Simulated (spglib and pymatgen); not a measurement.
Hf$_{3}$Ge$_{2}$: a form to analyse

Space group P4/mbm (No. 127); a = b = 7.100 Å, c = 3.701 Å, α = β = γ = 90.00°

```csv
atom,site,symmetry,x,y,z
Hf,2a,4/m..,0.0000,0.0000,0.0000
Hf,4h,m.2m,0.3300,0.1700,0.5000
Ge,4g,m.2m,0.1305,0.3695,0.0000
```

**Question.** Which reflections appear in the electron diffraction pattern down [011]?

**Answer.** one of each Friedel pair, out to 0.74 1/Å (kinematic intensities, thin crystal, no double diffraction; above 0.5 % of the strongest):

| hkl | g (1/Å) | d (Å) | I (%) |
|---|---|---|---|
| 200 | 0.282 | 3.550 | 0.8 |
| 1 1 -1 | 0.336 | 2.979 | 21 |
| 1 -1 1 | 0.336 | 2.979 | 21 |
| 2 1 -1 | 0.415 | 2.410 | 100 |
| 2 -1 1 | 0.415 | 2.410 | 100 |
| 3 1 -1 | 0.521 | 1.920 | 5.2 |
| 3 -1 1 | 0.521 | 1.920 | 5.2 |
| 400 | 0.563 | 1.775 | 10 |
| 1 2 -2 | 0.625 | 1.599 | 4.3 |
| 1 -2 2 | 0.625 | 1.599 | 4.3 |
| 4 1 -1 | 0.640 | 1.561 | 26 |
| 4 -1 1 | 0.640 | 1.561 | 26 |
| 2 2 -2 | 0.671 | 1.490 | 21 |
| 2 -2 2 | 0.671 | 1.490 | 21 |
| 3 2 -2 | 0.742 | 1.349 | 4.1 |
| 3 -2 2 | 0.742 | 1.349 | 4.1 |

Coordinates from mp-976273 of the Materials Project (computed, not measured). (spglib and pymatgen; tolerance 0.01 Å.)
